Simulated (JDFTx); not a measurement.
System: BaAu2(1 0 -1 0) (P6/mmm bulk; lattice of mp-30363, not re-optimised at this level), 1x1 cell of 4 atoms in 4 planes (Ba outermost, slab composition Ba2Au2), area 20.48 Å² a face, 4.2 Å between the outermost planes in a cell 20.2 Å high; k mesh 6×4×1, Fermi width 0.01 Ha, no spin polarisation. Whether this polymorph is the ambient one wasn't checked.

Computed with a modified build of JDFTx: PBE, GBRV ultrasoft potentials, plane waves to 20/100 Ha. Vacuum. The outer atoms relax from bulk positions, keeping the cell's symmetry; the lattice is not PBE's own optimum in this code, and that strain can shift the moves by a few hundredths of an ångström. Input:

```
lattice \
  7.9634192727 0.0000000000 0.0000000000 \
  0.0000000000 9.1848816613 0.0000000000 \
  0.0000000000 0.0000000000 38.1724677174
coords-type Lattice
ion Au 0.5000000000 0.8146232370 -0.0347298340 0
ion Au 0.5000000000 0.3146232370 0.0347298340 0
ion Ba 0.0000000000 0.3146232370 -0.1041895030 1
ion Ba 0.0000000000 0.8146232370 0.1041895030 1
ion-species pseudo/au_pbe_v1.upf
ion-species pseudo/ba_pbe_v1.upf
elec-cutoff 20 100
elec-ex-corr gga-PBE
coulomb-interaction Slab 001
coulomb-truncation-embed 0 0 0
kpoint-folding 6 4 1
elec-smearing Fermi 0.01
lcao-params 10
elec-n-bands 31
electronic-scf nIterations 100 energyDiffThreshold 1e-07
ionic-minimize nIterations 10 energyDiffThreshold 1e-5 knormThreshold 4e-4
dump-name vac.$VAR
dump End State Ecomponents EigStats BandEigs Forces ElecDensity IonicPositions Fillings Kpoints Dtot
```

**Question.** How far do the free atoms of the upper face move along the normal, and how much energy is released?

**Answer.** Ba (atom 4) -0.25 Å (positive: outward). The free energy falls by 0.172 eV per cell, 67 mJ/m².
